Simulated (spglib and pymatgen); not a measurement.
BaNaSmWO6 in F-43m

Space group F-43m (No. 216); a = b = c = 8.5174 Å, α = β = γ = 90.00°

```json
[
 {"atom": "Na", "site": "4c", "symmetry": "-43m", "x": "0.2500", "y": "0.2500", "z": "0.2500"},
 {"atom": "Ba", "site": "4d", "symmetry": "-43m", "x": "0.7500", "y": "0.7500", "z": "0.7500"},
 {"atom": "Sm", "site": "4a", "symmetry": "-43m", "x": "0.0000", "y": "0.0000", "z": "0.0000"},
 {"atom": "W", "site": "4b", "symmetry": "-43m", "x": "0.5000", "y": "0.5000", "z": "0.5000"},
 {"atom": "O", "site": "24f", "symmetry": "2.mm", "x": "0.0000", "y": "0.0000", "z": "0.2704"}
]
```

### Question
List all atoms of the conventional cell.

### Answer
40 atoms, in fractional coordinates:

| atom | x | y | z |
|---|---|---|---|
| Na | 0.2500 | 0.2500 | 0.2500 |
| Na | 0.2500 | 0.7500 | 0.7500 |
| Na | 0.7500 | 0.2500 | 0.7500 |
| Na | 0.7500 | 0.7500 | 0.2500 |
| Ba | 0.2500 | 0.2500 | 0.7500 |
| Ba | 0.2500 | 0.7500 | 0.2500 |
| Ba | 0.7500 | 0.2500 | 0.2500 |
| Ba | 0.7500 | 0.7500 | 0.7500 |
| Sm | 0.0000 | 0.0000 | 0.0000 |
| Sm | 0.0000 | 0.5000 | 0.5000 |
| Sm | 0.5000 | 0.0000 | 0.5000 |
| Sm | 0.5000 | 0.5000 | 0.0000 |
| W | 0.0000 | 0.0000 | 0.5000 |
| W | 0.0000 | 0.5000 | 0.0000 |
| W | 0.5000 | 0.0000 | 0.0000 |
| W | 0.5000 | 0.5000 | 0.5000 |
| O | 0.0000 | 0.0000 | 0.2704 |
| O | 0.0000 | 0.0000 | 0.7296 |
| O | 0.0000 | 0.2296 | 0.5000 |
| O | 0.0000 | 0.2704 | 0.0000 |
| O | 0.0000 | 0.5000 | 0.2296 |
| O | 0.0000 | 0.5000 | 0.7704 |
| O | 0.0000 | 0.7296 | 0.0000 |
| O | 0.0000 | 0.7704 | 0.5000 |
| O | 0.2296 | 0.0000 | 0.5000 |
| O | 0.2296 | 0.5000 | 0.0000 |
| O | 0.2704 | 0.0000 | 0.0000 |
| O | 0.2704 | 0.5000 | 0.5000 |
| O | 0.5000 | 0.0000 | 0.2296 |
| O | 0.5000 | 0.0000 | 0.7704 |
| O | 0.5000 | 0.2296 | 0.0000 |
| O | 0.5000 | 0.2704 | 0.5000 |
| O | 0.5000 | 0.5000 | 0.2704 |
| O | 0.5000 | 0.5000 | 0.7296 |
| O | 0.5000 | 0.7296 | 0.5000 |
| O | 0.5000 | 0.7704 | 0.0000 |
| O | 0.7296 | 0.0000 | 0.0000 |
| O | 0.7296 | 0.5000 | 0.5000 |
| O | 0.7704 | 0.0000 | 0.5000 |
| O | 0.7704 | 0.5000 | 0.0000 |

Coordinates from mp-1516529 of the Materials Project (computed, not measured). Worked out with spglib and pymatgen to 0.01 Å.
